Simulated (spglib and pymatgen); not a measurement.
TmSnPd: a form to analyse

```yaml
crystal:
  lattice:
    - [7.51942, 0.00000, 0.00000]
    - [-3.75971, 6.51201, 0.00000]
    - [0.00000, 0.00000, 3.87167]
  atoms:
    - { symbol: Tm, position: [0.00000, 0.40384, 0.50000] }
    - { symbol: Tm, position: [0.40384, 0.00000, 0.50000] }
    - { symbol: Tm, position: [0.59616, 0.59616, 0.50000] }
    - { symbol: Sn, position: [0.00000, 0.73766, 0.00000] }
    - { symbol: Sn, position: [0.73766, 0.00000, 0.00000] }
    - { symbol: Sn, position: [0.26234, 0.26234, 0.00000] }
    - { symbol: Pd, position: [0.33333, 0.66667, 0.00000] }
    - { symbol: Pd, position: [0.66667, 0.33333, 0.00000] }
    - { symbol: Pd, position: [0.00000, 0.00000, 0.50000] }
```

Task: Give the reciprocal lattice vectors (with 2π) and the volume of the Brillouin zone.

Result: rows in 1/Å:
```
0.8356  0.4824  0.0000
0.0000  0.9649  0.0000
0.0000  0.0000  1.6229
```

Zone volume 1.308 Å⁻³.

Task: Reduce the Γ-centred 6×6×10 Monkhorst–Pack mesh by symmetry and time reversal: how many points are left?

Result: 42 of 360.

Task: Give a standard band path and its points in this reciprocal basis.

Result: One answer among several that fit: the path of Hinuma et al. (seekpath, lattice type hP2): Γ–M, M–K, K–Γ, Γ–A, A–L, L–H, H–A, L–M, H–K.

```
point      k1      k2      k3
-----  ------  ------  ------
Γ      0.0000  0.0000  0.0000
M      0.5000  0.0000  0.0000
K      0.3333  0.3333  0.0000
A      0.0000  0.0000  0.5000
L      0.5000  0.0000  0.5000
H      0.3333  0.3333  0.5000
```

The structure is the DFT-relaxed one (GGA, GGA+U or r2SCAN) of Materials Project entry mp-1078911. (spglib and pymatgen; tolerance 0.01 Å.)
